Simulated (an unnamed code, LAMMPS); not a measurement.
# Structural relaxation of a frame of liquid (Na,Rb,Li)F from 1100 K (96 atoms), part 2 of 2

Aim: bring a frame of liquid (Na,Rb,Li)F from 1100 K (96 atoms) to a nearby minimum of the energy and see what moves.

unnamed code; Kohn-Sham DFT, PBEsol, PAW (set soft_2), plane waves.

The cell: 11 Na, 17 Rb, 20 Li and 48 F. The starting topology of bonds comes from the classical model. The ion parameters were fitted for water, not for melts. The Brillouin zone is sampled at Γ only, in a cell whose shortest periodic width is 13 Å.

So far, density (g/cm³): step 5 (local order after relaxation) 2.12.

## Step 6: Single point at the relaxed geometry

One more single point at the end of the walk gives the fuller output and checks the residual forces.

input.yaml reads:

```yaml
crystal:
  lattice:
    - [12.92435, 0.0, 0.0]
    - [0.0, 12.92435, 0.0]
    - [0.0, 0.0, 12.92435]
  atoms:
    - { symbol: Na, position: [0.36654, 0.65326, 0.97856] }
    - { symbol: Na, position: [0.23657, 0.66098, 0.69854] }
    - { symbol: Na, position: [0.54349, 0.99183, 0.2859] }
    - { symbol: Na, position: [0.82718, 0.97882, 0.40267] }
    - { symbol: Na, position: [0.84725, 0.87317, 0.88885] }
    - { symbol: Na, position: [0.63265, 0.56603, 0.3754] }
    - { symbol: Na, position: [0.15016, 0.47864, 0.19797] }
    - { symbol: Na, position: [0.53495, 0.40648, 0.9096] }
    - { symbol: Na, position: [0.10371, 0.93969, 0.93015] }
    - { symbol: Na, position: [0.68517, 0.18432, 0.39957] }
    - { symbol: Na, position: [0.21627, 0.48988, 0.9705] }
    - { symbol: Rb, position: [0.88421, 0.10612, 0.00688] }
    - { symbol: Rb, position: [0.07584, 0.02572, 0.27784] }
    - { symbol: Rb, position: [0.35994, 0.23682, 0.32947] }
    - { symbol: Rb, position: [0.02488, 0.73561, 0.39927] }
    - { symbol: Rb, position: [0.79115, 0.70503, 0.66105] }
    - { symbol: Rb, position: [0.88602, 0.39901, 0.75637] }
    - { symbol: Rb, position: [0.88986, 0.41422, 0.42565] }
    - { symbol: Rb, position: [0.70285, 0.10308, 0.69669] }
    - { symbol: Rb, position: [0.59443, 0.91275, 0.95768] }
    - { symbol: Rb, position: [0.11381, 0.97623, 0.65242] }
    - { symbol: Rb, position: [0.6523, 0.41309, 0.14284] }
    - { symbol: Rb, position: [0.96758, 0.8095, 0.12234] }
    - { symbol: Rb, position: [0.32376, 0.76934, 0.48622] }
    - { symbol: Rb, position: [0.34149, 0.91707, 0.12206] }
    - { symbol: Rb, position: [0.19737, 0.48911, 0.47027] }
    - { symbol: Rb, position: [0.3913, 0.33368, 0.60427] }
    - { symbol: Rb, position: [0.39836, 0.5454, 0.24209] }
    - { symbol: Li, position: [0.28368, 0.89377, 0.8218] }
    - { symbol: Li, position: [0.20206, 0.27818, 0.12362] }
    - { symbol: Li, position: [0.95211, 0.12244, 0.76328] }
    - { symbol: Li, position: [0.73081, 0.58091, 0.87529] }
    - { symbol: Li, position: [0.56664, 0.37696, 0.44608] }
    - { symbol: Li, position: [0.73988, 0.91093, 0.20397] }
    - { symbol: Li, position: [0.37593, 0.34674, 0.05581] }
    - { symbol: Li, position: [0.45987, 0.55365, 0.50182] }
    - { symbol: Li, position: [0.95635, 0.67253, 0.85372] }
    - { symbol: Li, position: [0.16931, 0.71628, 0.95285] }
    - { symbol: Li, position: [0.00582, 0.57141, 0.60602] }
    - { symbol: Li, position: [0.22798, 0.71514, 0.21353] }
    - { symbol: Li, position: [0.48526, 0.77866, 0.31908] }
    - { symbol: Li, position: [0.10509, 0.27806, 0.35813] }
    - { symbol: Li, position: [0.44308, 0.15939, 0.06823] }
    - { symbol: Li, position: [0.6103, 0.47128, 0.67657] }
    - { symbol: Li, position: [0.31011, 0.10696, 0.92972] }
    - { symbol: Li, position: [0.94291, 0.12022, 0.51634] }
    - { symbol: Li, position: [0.06685, 0.27684, 0.55451] }
    - { symbol: Li, position: [0.57089, 0.72145, 0.14081] }
    - { symbol: F, position: [0.2105, 0.64129, 0.07813] }
    - { symbol: F, position: [0.12511, 0.38142, 0.05763] }
    - { symbol: F, position: [0.03808, 0.99679, 0.07405] }
    - { symbol: F, position: [0.02162, 0.41439, 0.59238] }
    - { symbol: F, position: [0.78611, 0.92446, 0.0556] }
    - { symbol: F, position: [0.45313, 0.89538, 0.38764] }
    - { symbol: F, position: [0.85308, 0.86375, 0.28301] }
    - { symbol: F, position: [0.98511, 0.98538, 0.47622] }
    - { symbol: F, position: [0.67876, 0.3885, 0.35514] }
    - { symbol: F, position: [0.50768, 0.29133, 0.04788] }
    - { symbol: F, position: [0.1438, 0.82792, 0.24197] }
    - { symbol: F, position: [0.50274, 0.74136, 0.02126] }
    - { symbol: F, position: [0.30383, 0.21642, 0.02397] }
    - { symbol: F, position: [0.23033, 0.62205, 0.86421] }
    - { symbol: F, position: [0.8502, 0.19698, 0.8162] }
    - { symbol: F, position: [0.44568, 0.09628, 0.19556] }
    - { symbol: F, position: [0.03346, 0.76658, 0.92362] }
    - { symbol: F, position: [0.43208, 0.05108, 0.96969] }
    - { symbol: F, position: [0.79687, 0.11265, 0.51054] }
    - { symbol: F, position: [0.37342, 0.74685, 0.23153] }
    - { symbol: F, position: [0.72168, 0.92159, 0.78742] }
    - { symbol: F, position: [0.60233, 0.84355, 0.20992] }
    - { symbol: F, position: [0.30446, 0.37343, 0.1769] }
    - { symbol: F, position: [0.00991, 0.16299, 0.64204] }
    - { symbol: F, position: [0.16463, 0.20883, 0.24715] }
    - { symbol: F, position: [0.49429, 0.66189, 0.41134] }
    - { symbol: F, position: [0.35326, 0.57671, 0.59045] }
    - { symbol: F, position: [0.89971, 0.60756, 0.51182] }
    - { symbol: F, position: [0.97192, 0.9979, 0.82696] }
    - { symbol: F, position: [0.9639, 0.59495, 0.74156] }
    [... 12 atom lines left out ...]
    - { symbol: F, position: [0.43348, 0.43325, 0.41816] }
    - { symbol: F, position: [0.71392, 0.5363, 0.74178] }
    - { symbol: F, position: [0.06582, 0.4101, 0.32568] }
    - { symbol: F, position: [0.81958, 0.69591, 0.87824] }
    - { symbol: F, position: [0.68483, 0.48071, 0.95626] }
    - { symbol: F, position: [0.26636, 0.83562, 0.69655] }
kpoints:
  mp_grid: { grid: [1, 1, 1] }
hamiltonian:
  xc: pbesol
scf:
  occupations: { method: fixed }
output:
  forces: true
  stress: true
  populations: intrinsic
  dos:
    method: { smearing: { sigma: 0.15 } }
    de: 0.1
    projected: { site_lists: { F: [F], Li: [Li], Na: [Na], Rb: [Rb] } }
  eigenvalues: true
  write_density: true
  write_potential: true
  volumetric_format: npy
```

On the command line:

```sh
$ dft run input.yaml --threads 4 --pin off --max-ram 8192MiB --backend cpu --events-out ev --progress --plain --runs-dir out
```

The job ended after 37 s (4 threads of Arm Neoverse V1, shared host; peak memory 2.8 GiB; 2.4 min of CPU time).

The program notes that the exchange-correlation potential is rough where the density is thin.

The run gave:

* free energy: -113526.3260 eV
* free energy per atom: -1182.5659 eV/atom
* SCF cycles: 9
* pressure: -1.147 GPa
* r.m.s. force component: 0.00526 eV/Å
* longest force: 0.02542 eV/Å
* Fermi energy: -1.069 eV
* gap (highest filled to lowest empty level): 4.691 eV

Intrinsic-atomic-orbital charges by element and coordination:

| element | coordination | atoms | mean charge (e) | spread | least | most |
| --- | --- | --- | --- | --- | --- | --- |
| F | all | 48 | -0.840 | 0.0138 | -0.870 | -0.809 |
| F | 3 | 6 | -0.854 | 0.0097 | -0.867 | -0.838 |
| F | 4 | 31 | -0.837 | 0.0148 | -0.870 | -0.809 |
| F | 5 | 10 | -0.840 | 0.0069 | -0.855 | -0.830 |
| F | 6 | 1 | -0.839 | 0 | -0.839 | -0.839 |
| Li | all | 20 | 0.800 | 0.0173 | 0.774 | 0.835 |
| Li | 3 | 7 | 0.819 | 0.0097 | 0.804 | 0.835 |
| Li | 4 | 13 | 0.789 | 0.0091 | 0.774 | 0.804 |
| Na | all | 11 | 0.809 | 0.0136 | 0.784 | 0.827 |
| Na | 3 | 1 | 0.824 | 0 | 0.824 | 0.824 |
| Na | 4 | 9 | 0.810 | 0.0115 | 0.784 | 0.827 |
| Na | 5 | 1 | 0.784 | 0 | 0.784 | 0.784 |
| Rb | all | 17 | 0.907 | 0.0116 | 0.887 | 0.921 |
| Rb | 3 | 1 | 0.914 | 0 | 0.914 | 0.914 |
| Rb | 4 | 6 | 0.913 | 0.0075 | 0.899 | 0.921 |
| Rb | 5 | 7 | 0.907 | 0.0117 | 0.890 | 0.921 |
| Rb | 6 | 2 | 0.895 | 0.0015 | 0.893 | 0.896 |
| Rb | 7 | 1 | 0.887 | 0 | 0.887 | 0.887 |

States in the cell by windows of 1 eV, zero at the Fermi level; the larger projections on atomic orbitals stand beside the total:

| from (eV) | to (eV) | total | F p | Rb p |
| --- | --- | --- | --- | --- |
| -14 | -9 | 0.0 | 0.0 | 0.0 |
| -9 | -8 | 21.0 | 0.3 | 20.6 |
| -8 | -7 | 77.2 | 1.4 | 75.2 |
| -7 | -6 | 3.8 | 0.1 | 3.7 |
| -6 | -3 | 0.0 | 0.0 | 0.0 |
| -3 | -2 | 9.2 | 8.7 | 0.0 |
| -2 | -1 | 114.7 | 109.7 | 0.5 |
| -1 | 0 | 161.1 | 156.7 | 1.2 |
| 0 | 1 | 3.0 | 3.0 | 0.0 |
| 1 | 4 | 0.0 | 0.0 | 0.0 |
| 4 | 5 | 2.0 | 0.0 | 0.0 |

With fixed occupations the program's Fermi level is the highest filled level; weight inside the gap is the broadening of levels at its edges.

Between -26 and -14 eV lie 196 more states.

The stored curve holds about 586 of the 648 electrons; the rest, give or take the few that broadening carries across the Fermi level, lie in deeper levels below its range.

The levels nearest the highest filled one (over half full), pooled over k-points and spins:

| level less the highest filled one (eV) | occupation |
| --- | --- |
| -0.230 | 2 |
| -0.220 | 2 |
| -0.217 | 2 |
| -0.155 | 2 |
| -0.0436 | 2 |
| 0 | 2 |
| 4.69 | 0 |
| 5.50 | 0 |
| 5.66 | 0 |
| 5.74 | 0 |
| 5.88 | 0 |
| 6.00 | 0 |

Electrostatic potential energy in the ac plane at fractional y = 0.479, with atoms of Na and Rb and Li and F within 0.2 Å of it. With pseudopotentials it is smooth inside the atoms' cores, unlike the true potential.

Ten even steps from '0' (-35 eV) to '9' (6 eV), each cell a mean:
```
999998300289500299999993004999999999
999998633689977899888995116999999999
999999888899999999888999999999999999
999999999999999999999999999999999999
999999999999999999999999999999888899
999999999999999999999999999999877789
999999999999999999998657989999877899
999999999999999999986214899999988999
999999999999999999998546899999999999
999999999999999999998789999999999999
999998777899999999981017999999999999
999984101589999999982028999999999999
999971000279999999999899999998876789
999984001589998569999999999998744579
999998777899999789999889999998766789
999999999999999999999999999999888899
999999999999888889999999999999999999
999987789999865678999999999999999999
999720158999865678999988889999999999
998710058999988889999876678999999999
999876789999999999998764578999999999
999999999999999999999877788999999999
999999988999999999999999999999999999
999998633689721499999999779999999999
```
Columns run along a (12.9 Å; values clipped at the 3rd and 97th percentile), rows up along c (12.9 Å). Atoms in or near the plane, at fractional coordinates: Na at (0.15, 0.20), Na at (0.22, 0.97), Rb at (0.20, 0.47), Li at (0.61, 0.68), F at (0.39, 0.99), F at (0.59, 0.54), F at (0.68, 0.96).

Valence density in the ac plane at fractional y = 0.479, with atoms of Na and Rb and Li and F within 0.2 Å of it. It is the smooth field of the valence electrons, not physical close to the nuclei.

Ten steps, logarithmic in the rise over the least value, from '0' (0 e/Å³) to '9' (14 e/Å³), each cell a mean:
```
000001699722589731000136986200000000
000000477411245310011126885200000000
000000011000011000010012332100000000
000000000000000000000000000000000000
000000000000000000000000111100122110
000000000000000000000001233211233210
000000000000000000001332233211122210
000000000000000000002785111100011000
221000000000000000001452000000000001
332100000000000000023432000000000012
221111232100000000147874100000000001
000124555420000010136874100000011100
000135555521012332113331000001233210
000124555420023553100000000001344321
011112332100013442100001110001233320
122210000000011211000001110000111100
122210000000122210000000000000000000
001123210001234321000000000000000000
000379841001234321000011110000000000
000379851001122210000133321000000000
000024310000000000000234431000000000
000000000000000000000123321000000000
000011010000133210000011110000000000
000001366412578631000013442100000000
```
Columns run along a (12.9 Å), rows up along c (12.9 Å). Atoms in or near the plane, at fractional coordinates: Na at (0.15, 0.20), Na at (0.22, 0.97), Rb at (0.20, 0.47), Li at (0.61, 0.68), F at (0.39, 0.99), F at (0.59, 0.54), F at (0.68, 0.96).

Mean intrinsic-atomic-orbital charges: F -0.84, Li +0.80, Na +0.81, Rb +0.91 e.

A closer look about Li45, whose charge lies farthest from its element's mean: 13 atoms, nearest first, numbered in the order of the input, with positions taken from that point.

| atom | x | y | z | distance (Å) | bonds | intrinsic-atomic-orbital charge (e) |
| --- | --- | --- | --- | --- | --- | --- |
| Li45 | 0.00 | 0.00 | 0.00 | 0.00 | 3 | 0.83 |
| F66 | 1.58 | -0.72 | 0.52 | 1.81 | 4 | -0.85 |
| F88 | -1.00 | -1.05 | -1.13 | 1.84 | 4 | -0.83 |
| F61 | -0.08 | 1.41 | 1.22 | 1.87 | 4 | -0.82 |
| Li43 | 1.72 | 0.68 | 1.79 | 2.57 | 4 | 0.80 |
| Li29 | -0.34 | -2.76 | -1.39 | 3.11 | 3 | 0.82 |
| Na9 | -2.67 | -2.16 | 0.01 | 3.43 | 5 | 0.78 |
| Rb25 | 0.41 | -2.45 | 2.49 | 3.52 | 5 | 0.89 |
| Li35 | 0.85 | 3.10 | 1.63 | 3.60 | 4 | 0.79 |
| F89 | -0.77 | -3.53 | 0.19 | 3.62 | 4 | -0.83 |
| Li30 | -1.40 | 2.21 | 2.51 | 3.62 | 4 | 0.80 |
| F58 | 2.55 | 2.38 | 1.53 | 3.81 | 4 | -0.83 |
| F64 | 1.75 | -0.14 | 3.44 | 3.86 | 4 | -0.84 |

The column of bonds counts only the pairs F-Li within 2.46 Å, F-Rb within 3.24 Å, F-Na within 2.62 Å; other neighbours, such as metal atoms beside each other in a compound, aren't counted, and periodic images can show an atom twice.

## Step 7: Another try, on a changed input

A doubtful change is made on purpose, to see how the program answers.

This step: Kohn-Sham DFT, PBEsol, PAW (set soft_2), localised support functions (medium) (unnamed code).

input.yaml reads:

```yaml
crystal:
  lattice:
    - [12.92435, 0.0, 0.0]
    - [0.0, 12.92435, 0.0]
    - [0.0, 0.0, 12.92435]
  atoms:
    [... the 96 atom lines of step 3 ...]
kpoints:
  mp_grid: { grid: [1, 1, 1] }
hamiltonian:
  xc: pbesol
scf:
  occupations: { method: fixed }
  eigensolver: { kind: { support_functions: { accuracy: medium, radius: 1.5 } } }
  max_iter: 75
output:
  forces: true
```

Run time: 6.6 s. Hardware: 4 threads; peak memory 0.57 GiB.

The program refuses radii under 3.94 Å for these atoms at this level.

## Step 8: Another setting: scf.algorithm = "density_mixing" and scf.lower_state_search = "light"

Changed here: scf.algorithm = "density_mixing" and scf.lower_state_search = "light".

This step: Kohn-Sham DFT, PBEsol, PAW (set soft_2), plane waves (unnamed code).

input.yaml, the sections that differ from step 7:

```yaml
scf:
  occupations: { method: fixed }
  algorithm: density_mixing
  lower_state_search: light
output:
  forces: true
  stress: true
  populations: true
  dos:
    method: { smearing: { sigma: 0.15 } }
    de: 0.1
    projected: { site_lists: { F: [F], Li: [Li], Na: [Na], Rb: [Rb] } }
  eigenvalues: true
# crystal, kpoints, hamiltonian: as in step 7
```

The job ended after 33 s (4 threads; peak memory 2.7 GiB; 2.2 min of CPU time).

Geometry and reference: those of the single point at the start.

Forces differ from those of the single point at the start by 0 meV/Å r.m.s., 0 % of their size. It took 0.98 times the reference's time (shared host, so rough). The change had no effect here: energy, forces and cycles are those of the reference.

## Step 9: Results

| Item | Value |
| --- | --- |
| energy change in the relaxation | -177.8 meV/atom |
| r.m.s. displacement | 1.17 Å |
| largest displacement | 3.027 Å |
| free energy per atom | -1182.5659 eV/atom |
| pressure | -1.147 GPa |
| r.m.s. force component | 0.00526 eV/Å |
| gap (highest filled to lowest empty level) | 4.691 eV |
| wall time of the 4 DFT runs | 14 min |

**Reading.** Relaxation lowers the energy by 178 meV/atom and moves atoms by 1.2 Å r.m.s.; the r.m.s. force component goes from 0.37 to 0.0053 eV/Å, the pressure goes from -4.4 to -1.1 GPa, and the gap from 3.29 to 4.69 eV. By the final cutoffs 30 of 177 bonded pairs parted and 51 joined. First to last step the energy falls by 17.072 eV; the largest move, 3.03 Å, is that of F61. The F-Li bonds change most in mean length: from 2.115 Å (spread 0.127) to 1.887 Å (spread 0.082), and their number from 72 to 73. With the cutoffs above, 65 % of F atoms have 4, 65 % of Li atoms have 4, 82 % of Na atoms have 4 and 41 % of Rb atoms have 5 bonded neighbours. Between filled and empty levels lie 4.69 eV (at Γ alone); a semilocal functional tends to put such gaps too low. In a disordered cell it changes from sample to sample and from frame to frame.

What to keep in mind: The starting topology of bonds comes from the classical model; in DFT 30 of its 177 bonded pairs passed out of the cutoffs and 51 came within them.

[Logs are printed without paths, hosts, clocks, repeated set-up lines and the standing remarks that a program may print on its own settings, such as how far it seeks lower states.]

[Hosts, paths, dates, database ids (printed as entryN), source tags and the programs' standing remarks are cut or masked in the printed files.]
